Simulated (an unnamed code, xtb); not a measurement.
One start relaxed at several levels (xtb for GFN2-xTB, else the unnamed code in def2-TZVP; the unnamed code runs unrestricted): [Ga(Me)2(NH2)]+, ligands placed rigidly round Ga1: trigonal pyramidal.

```xyz
12

Ga     0.5175     0.6384     0.8057
C      0.0936     1.2010    -1.1012
H     -0.3396     2.2026    -1.1315
H     -0.6140     0.5119    -1.5662
H      1.0044     1.2167    -1.7035
C     -1.1885    -0.4447     1.0361
H     -1.5898    -0.7302     0.0606
H     -1.9537     0.1386     1.5538
H     -1.0048    -1.3602     1.6038
N      1.5339    -0.7977     0.3095
H      2.1339    -0.8285    -0.5025
H      1.4071    -1.7479     0.6353
```
Charge +1, spin multiplicity 2.

Bonds are judged by distance (1.2 times the sum of covalent radii, 1.32 for bridging hydrogen, 1.5 where pieces are held stiffly; atoms across a flat four-ring of two O, N, S or halogen bridges, and doubly bridged s-block atoms, are not joined).

The multiplicity alone is fixed; the levels may sit in different spatial states.

```json
[
 {"level": "GFN2-xTB", "first stationary point": "minimum", "lowering from it (kcal/mol)": "0.0", "final structure": "same bonds, trigonal planar", "point group": "C2v", "C–Ga bonds (Å)": "2.080", "Ga–N bonds (Å)": "1.856", "C–H bonds (Å)": "1.091", "lowest mode (cm⁻¹)": "40", "rough cost (core-s, shared machine)": "-"},
 {"level": "PBE", "first stationary point": "minimum", "lowering from it (kcal/mol)": "0.0", "final structure": "same bonds, trigonal planar", "point group": "C2v", "C–Ga bonds (Å)": "1.989 to 1.990", "Ga–N bonds (Å)": "1.913", "C–H bonds (Å)": "1.095 to 1.098", "lowest mode (cm⁻¹)": "33", "rough cost (core-s, shared machine)": "1000"},
 {"level": "B3LYP (VWN5)", "first stationary point": "minimum", "lowering from it (kcal/mol)": "0.0", "final structure": "same bonds, planar with angles of 107°, 108° and 145°", "point group": "C2v", "C–Ga bonds (Å)": "1.964", "Ga–N bonds (Å)": "2.022", "C–H bonds (Å)": "1.089 to 1.090", "lowest mode (cm⁻¹)": "60", "rough cost (core-s, shared machine)": "2000"}
]
```

GFN2-xTB: This xTB method has no spin polarisation; the multiplicity only sets the occupations.
PBE: At the end point <S²> = 0.75.
B3LYP (VWN5): At the end point <S²> = 0.76.
